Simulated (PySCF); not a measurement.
Gas-phase reaction: 2 Al2O + 4 ClO = 4 AlOCl + O2

Computed with PySCF (xtb for GFN2) and rigid-rotor harmonic-oscillator thermochemistry at 1 bar. The comparison is the NASA 1993 polynomial table, which mixes measured and estimated data. After a fit of one offset per element over all species, the range-separated, M06-2X, PBE0/def2-QZVP and CCSD(T)/def2-TZVPP enthalpies, where run, lie to one side of the table for Al2O (-34 kJ/mol), AlOCl (+112 kJ/mol): a fault of the table's entry, another state or a shared error of the levels is possible; this was not checked at source. S°(298 K) at PBE0/def2-TZVP differs from the NASA 1993 table for Al2O (+6 J/mol/K), AlOCl (+8 J/mol/K); whether the harmonic model or the table's entry is off was not settled. † marks an energy on the PBE0/def2-TZVP geometry and frequencies; other levels use their own. Open shells (unrestricted): ClO (multiplicity 2, electronic degeneracy 4), O2 (multiplicity 3); the rest are closed-shell singlets. GFN2 has no spin-polarisation term. Spin-orbit splitting is ignored; it lowers the true energy and changes the entropy of ClO. For this reaction the table lies outside the span of B3LYP, M06-2X, PBE0, r2SCAN, ωB97M-V, ωB97X-V in their largest bases here; which side is off was not settled. The harmonic model lacks anharmonicity and excited electronic states, which grow with temperature; levels with a mode under 35 cm⁻¹ are left out. Soft modes under 120 cm⁻¹ make the harmonic entropy rough for Al2O. The table's entry may be an old estimate for Al2O, ClO, AlOCl (not checked at source).

```tsv
level	ΔH°(298 K), kJ	minus table	ΔG°(600 K), kJ
table	-1506.9	-	-1381.0
GFN2-xTB	-1625.3	-118.4	-1511.6
PBE/def2-SVP	-1075.5	431.4	-964.1
PBE0/def2-QZVP†	-973.6	533.3	-860.3
PBE0/def2-TZVP	-977.8	529.1	-864.5
r2SCAN/def2-TZVP†	-1080.0	426.9	-966.8
LDA/def2-TZVP†	-1034.7	472.2	-921.5
```
